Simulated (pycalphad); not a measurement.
All values are pycalphad results on the COST 507 light-alloy database (1999) (1 atm), not direct measurements. The data set is of 1999 and partly superseded. Amounts are mole fractions of atoms.

Give the equilibrium state of Al-1.09Sn-0.48Zn (at.%) at 440 K.

FCC_A1, fraction 0.989, with <0.01 Sn, 0.48 Zn at.%; BCT_A5, fraction 0.011, with 99.49 Sn, 0.07 Zn at.%.

Give the equilibrium state of Al-1.09Sn-0.48Zn (at.%) at 500 K.


```
T = 500.00 K, P = 101325 Pa, N = 1 mol of atoms
G = -15804 J/mol, H = 5352 J/mol, S = 42.31 J/(mol K)  (SER reference)
chemical potentials (J/mol): Al -15598, Sn -27237, Zn -32088
phase             fraction      x(Al)      x(Sn)      x(Zn)
FCC_A1              0.9888     0.9952   3.75e-05     0.0047
LIQUID              0.0112     0.0187     0.9689     0.0124
```

FCC_A1 is fcc; BCT_A5 is bct (Sn).
